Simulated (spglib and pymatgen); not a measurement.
# YGa in Cmcm

```cif
data_Ga4Y4
_chemical_formula_sum 'Y4 Ga4'
_space_group_name_H-M_alt 'Cmcm'
_space_group_IT_number 63
_space_group_name_Hall '-C 2c 2'
_cell_length_a 4.33276
_cell_length_b 10.84978
_cell_length_c 4.06453
_cell_angle_alpha 90.000
_cell_angle_beta 90.000
_cell_angle_gamma 90.000
loop_
_atom_site_label
_atom_site_type_symbol
_atom_site_symmetry_multiplicity
_atom_site_Wyckoff_symbol
_atom_site_fract_x
_atom_site_fract_y
_atom_site_fract_z
_atom_site_occupancy
Y1 Y 4 c 0.00000 0.13907 0.75000 1
Ga1 Ga 4 c 0.00000 0.57424 0.25000 1
```

Q: How many optical modes are there at Γ, of which symmetry, and which show in IR and Raman spectra?

A: Point group mmm, 4 atoms in the primitive cell, 12 modes. Γ = 2Ag + 2B1g + 2B3g + 2B1u + 2B2u + 2B3u. Acoustic: B1u + B2u + B3u. IR active: B1u + B2u + B3u. Raman active: 2Ag + 2B1g + 2B3g. Silent: none. (Labels as in phonopy's character tables, standard setting.)

Q: Which tensor components does the point group allow?

A: 
```
Quantity                                                                                Value
------------------------  -------------------------------------------------------------------
Point group                                                                               mmm
Centre of inversion                                                                       yes
Chiral (Sohncke) group                                                                     no
Spontaneous polarisation                                                            forbidden
Dielectric tensor                                       3 independent; non-zero ε11, ε22, ε33
Piezoelectric tensor                                                                 all zero
Elastic tensor            9 independent; non-zero C11, C12, C13, C22, C23, C33, C44, C55, C66
```

(Cartesian frame: a along x, b in the xy plane; Voigt indices.)

Structure: Materials Project mp-11420, relaxed with DFT. Worked out with spglib and pymatgen to 0.01 Å.
